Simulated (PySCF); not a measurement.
Gas-phase reaction: TiF4 + 4 H2O2 → Ti(OH)4 + 2 H2 + 4 FO

Method: PySCF energies plus ideal-gas RRHO corrections (1 bar). † marks an energy on the PBE0/def2-TZVP geometry and frequencies; other levels use their own. CCSD(T) freezes the core. 6-31G* has spherical d functions here. Open shells (unrestricted): FO (multiplicity 2); the rest are closed-shell singlets. Spin-orbit splitting is ignored; it lowers the true energy and changes the entropy of FO. B3LYP is the form with VWN-RPA correlation. Ti(OH)4: computed as isolated molecules; such fragments, hydroxides, amides, oligomers or adducts are transient or little studied in the gas. CCSD(T) isn't extrapolated to the basis-set limit. Warning, large T1 diagnostic: Ti(OH)4, TiF4 (CCSD(T)/def2-SVP†).

```tsv
level	ΔH°(298 K), kJ
B3LYP/6-31G*	(withheld)
B3LYP/def2-TZVP†	1179
BLYP/def2-TZVP†	1147
CCSD(T)/def2-SVP†	1204
HF/6-31G*	(withheld)
HF/def2-TZVP†	929
M06-2X/def2-TZVP†	(withheld)
ωB97X-V/def2-TZVP†	(withheld)
```

Q: Complete the blanks.

A: 
- B3LYP/6-31G*, ΔH°(298 K), kJ: 1141
- HF/6-31G*, ΔH°(298 K), kJ: 930
- M06-2X/def2-TZVP†, ΔH°(298 K), kJ: 1237
- ωB97X-V/def2-TZVP†, ΔH°(298 K), kJ: 1204
